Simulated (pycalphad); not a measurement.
CALPHAD calculation (pycalphad, COST 507 light-alloy database (1999)), 1 atm. The data set is of 1999 and partly superseded. Diffusion is slow at the low end, where real alloys seldom reach equilibrium.

Molar enthalpy of Al-5.95W (wt.%) in equilibrium (SER reference):

```
T (K)  H (kJ/mol)          phases
-----  ----------  --------------
1850        57.77          LIQUID
1775        55.39          LIQUID
1700        53.01          LIQUID
1625        50.63          LIQUID
1550        48.25          LIQUID
1475        45.87          LIQUID
1400        43.49          LIQUID
1325        41.12          LIQUID
1250        38.40   LIQUID + AL4W
1175        35.76   LIQUID + AL4W
1100        33.13   LIQUID + AL5W
1025        30.67   LIQUID + AL5W
950         27.53  LIQUID + AL12W
875         15.61  FCC_A1 + AL12W
800         13.24  FCC_A1 + AL12W
725         10.98  FCC_A1 + AL12W
650          8.79  FCC_A1 + AL12W
575          6.67  FCC_A1 + AL12W
500          4.62  FCC_A1 + AL12W
```

Cooling from 1325 K to 875 K, across the freezing range, releases 25.5 kJ/mol, or 897 J/g. The slope is 32 J/(mol K) in the liquid and 32 J/(mol K) just below the solidus, where it includes any heat of precipitation. Liquidus 1308 K, solidus 934 K. Changes were sought between steps of 75 K, so a narrower field can be missed.

Database names, with the compositions (at.%) that they take in these runs: AL4W: Al 80 W 20; AL5W: Al 83 W 17; AL12W: Al 92 W 8. FCC_A1 is fcc.
